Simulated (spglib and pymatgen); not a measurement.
The cell below is in an arbitrary setting: basis, origin, orientation and order of atoms are not standard.

```
Ba2CrO4
1.0
   -0.44334    -2.79271     9.27656
    4.49810    -0.25179    -6.22208
   -3.98137    12.33352     6.10673
Ba Cr O
8 4 16
Cartesian
 -1.13578   2.64624   8.57713
  4.01565  -0.88598  -1.78192
 -1.00620   7.96566   2.23552
 -1.12587   5.45715   5.62988
 -2.74809   9.09414   5.67263
  0.92979   1.80196  -0.74218
 -1.77919   8.73758   9.76686
 -0.81210   2.93044   2.69493
  1.46649  -0.71401   1.77342
 -3.72814   8.81741  12.43359
  1.45209   5.34212   2.09305
  0.78436   2.50948   5.89188
  1.15534   3.90556   1.05512
  0.39436   0.68794   1.78646
  1.08111   3.94604   6.92981
  1.05512   1.15239   6.98737
  1.38618  -2.12637   6.20811
 -3.64782  10.22976   7.99890
 -0.26783   8.60131   7.62474
 -0.14263   8.65388   4.70337
  1.80013   2.43023   4.46448
 -2.65600   7.41545  12.42055
  1.18134   6.69922   0.99756
  2.37908  -0.80228   3.28157
 -1.33204   5.46078   8.71475
  0.43633   5.42138   3.52045
 -0.92961   2.64261   5.49226
  2.50429  -0.74971   0.36019
```

**Question.** Reduce this cell to its standard setting and name the space group.

**Answer.** Orthorhombic, point group mmm, Pearson symbol oP28; the primitive cell holds 28 atoms. Sites, in one of the equivalent choices of origin:

Space group Pnma (No. 62); a = 7.6818 Å, b = 5.9195 Å, c = 10.5456 Å, α = 90.00°, β = 90.00°, γ = 90.00°

| atom | site | symmetry | x | y | z |
|---|---|---|---|---|---|
| Ba | 4c | .m. | 0.4939 | 0.2500 | 0.3055 |
| Ba | 4c | .m. | 0.1498 | 0.2500 | 0.5755 |
| Cr | 4c | .m. | 0.2197 | 0.2500 | 0.9214 |
| O | 8d | 1 | 0.1912 | 0.5053 | 0.3512 |
| O | 4c | .m. | 0.3126 | 0.2500 | 0.0777 |
| O | 4c | .m. | 0.0086 | 0.7500 | 0.0810 |

Structure: Materials Project mp-17520, relaxed with DFT. Worked out with spglib and pymatgen to 0.01 Å.
